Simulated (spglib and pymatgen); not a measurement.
## Zn$_{3}$Rh structure problem

Space group I4/mmm (No. 139); a = b = 3.6673 Å, c = 8.0409 Å, α = β = γ = 90.00°

```
atom  site  symmetry       x       y       z
----  ----  --------  ------  ------  ------
Zn      4d      -4m2  0.0000  0.5000  0.2500
Zn      2b     4/mmm  0.0000  0.0000  0.5000
Rh      2a     4/mmm  0.0000  0.0000  0.0000
```

Q: List the strongest reflections for Cu Kα radiation (λ = 1.54184 Å).

A: Simulated powder pattern, Cu Kα, λ = 1.54184 Å (kinematic, ideal powder, no thermal factors, no anomalous dispersion; the 30 strongest lines at most, above 1 %, up to 2θ = 90°):

```
2θ (°)  I/Imax (%)    hkl
------  ----------  -----
22.11          1.6  (002)
26.72          4.0  (101)
41.44          100  (112)
41.74          1.1  (103)
45.10           19  (004)
49.72           29  (200)
69.37           20  (204)
72.97          8.6  (220)
80.71           13  (116)
87.56           21  (312)
```

Structure: Materials Project mp-865342, relaxed with DFT. Worked out with spglib and pymatgen to 0.01 Å.
